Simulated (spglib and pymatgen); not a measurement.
SrPd$_{3}$O$_{4}$ in Pm-3n

```cif
data_O8Pd6Sr2
_chemical_formula_sum 'Sr2 Pd6 O8'
_space_group_name_H-M_alt 'Pm-3n'
_space_group_IT_number 223
_space_group_name_Hall '-P 4n 2 3'
_cell_length_a 5.84966
_cell_length_b 5.84966
_cell_length_c 5.84966
_cell_angle_alpha 90.000
_cell_angle_beta 90.000
_cell_angle_gamma 90.000
loop_
_atom_site_label
_atom_site_type_symbol
_atom_site_symmetry_multiplicity
_atom_site_Wyckoff_symbol
_atom_site_fract_x
_atom_site_fract_y
_atom_site_fract_z
_atom_site_occupancy
Sr1 Sr 2 a 0.00000 0.00000 0.00000 1
Pd1 Pd 6 c 0.00000 0.50000 0.25000 1
O1 O 8 e 0.25000 0.25000 0.25000 1
```

### Question
Do the factor-group analysis of the Γ-point phonons.

### Answer
Point group m-3m, 16 atoms in the primitive cell, 48 modes. Γ = 2A2g + 2Eg + 3T1g + 2T2g + A2u + Eu + 5T1u + 3T2u. Acoustic: T1u. IR active: 4T1u. Raman active: 2Eg + 2T2g. Silent: 2A2g + 3T1g + A2u + Eu + 3T2u. (Labels as in phonopy's character tables, standard setting.)

The structure is the DFT-relaxed one (GGA, GGA+U or r2SCAN) of Materials Project entry mp-7561. (spglib and pymatgen; tolerance 0.01 Å.)
